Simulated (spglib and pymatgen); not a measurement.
Na$_{5}$OsO$_{6}$: one structure

```
CELL_PARAMETERS angstrom
      2.80509    -4.83145     0.00000
      2.80509     4.83145     0.00000
     -1.92755     0.00000     5.18368
ATOMIC_POSITIONS crystal
  Na 0.66764 0.33236 0.00000
  Na 0.33236 0.66764 0.00000
  Na 0.17686 0.82314 0.50000
  Na 0.82314 0.17686 0.50000
  Na 0.50000 0.50000 0.50000
  Os 0.00000 0.00000 0.00000
  O  0.79720 0.79720 0.20574
  O  0.20280 0.20280 0.79426
  O  0.07183 0.35499 0.21824
  O  0.92817 0.64501 0.78176
  O  0.64501 0.92817 0.78176
  O  0.35499 0.07183 0.21824
```

Task: Compute the reciprocal basis b1, b2, b3 (a_i·b_j = 2π δ_ij).

Result: rows in 1/Å:
```
 1.1200  -0.6502   0.4165
 1.1200   0.6502   0.4165
 0.0000   0.0000   1.2121
```

Zone volume 1.765 Å⁻³.

Task: Reduce the Γ-centred 8×8×8 Monkhorst–Pack mesh by symmetry and time reversal: how many points are left?

Result: 150 of 512.

The structure is the DFT-relaxed one (GGA, GGA+U or r2SCAN) of Materials Project entry mp-20067. Analysis: spglib and pymatgen, 0.01 Å.
